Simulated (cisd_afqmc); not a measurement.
Input (AFQMC/CISD/aug-cc-pVDZ; cisd_afqmc is a phaseless AFQMC code with CISD trial states that reads the integrals written by the unnamed code):

Input for the unnamed code:
```python
import cisd_afqmc

open("ham.yaml", "w").write("""\
crystal:
  periodic: [false, false, false]
  atoms:
    - {symbol: B, position_ang: [-0.00000000, -0.00000000, -0.81583074]}
    - {symbol: N, position_ang: [0.00000000, 0.00000000, 0.38359459]}
    - {symbol: H, position_ang: [0.00000000, 0.00000000, 1.39399155]}
basis:
  gaussian:
    orbitals: aug-cc-pVDZ
total_charge: 1
magnetization: {spin_polarized: false}
correlation: {method: ccsd, electrons: outside_noble_gas, hamiltonian_folder: ham}
""")
rep = cisd_afqmc.dft("ham.yaml")
e_ccsd = rep["correlation"]["coupled_cluster"]["energy"]["hartree"]
out = cisd_afqmc.run("ham", e_ccsd, trial="CISD", walkers=100, populations=8, threads=8, dt=0.005, steps=40, early=24, settle=10, least=32,
    cut=5e-5, rank_cut=2e-4, target=0.0004, seconds=1500, seed=1, memory=17280, gpu=False)
```

Output:

```
orbitals 53, occupied [4], factors 256 of 543, rank of the doubles 77 of 196
E(HF) = -79.227772
E(CCSD) on the cut factors = -79.468093, shift to the whole factors -0.000014
Energy of the trial state on the determinant = -79.468118
  tau behind 7.2 of longer steps, mean of the populations' last blocks
   2.0  -79.47982
   4.0  -79.47856
   6.0  -79.48018
   8.0  -79.48224
  10.0  -79.47945
  12.0  -79.48028
  14.0  -79.47999
  16.0  -79.47966
  18.0  -79.48177
  20.0  -79.48026
  22.0  -79.48221
  24.0  -79.48147
blocks 959 (5 outliers left out), error by blocks joined: 1: 0.00025, 2: 0.00029, 4: 0.00033, 8: 0.00038, 16: 0.00039
E(AFQMC/CISD) = -79.48008 +/- 0.00039
```

A triplet may lie lower; no result for it is given here.
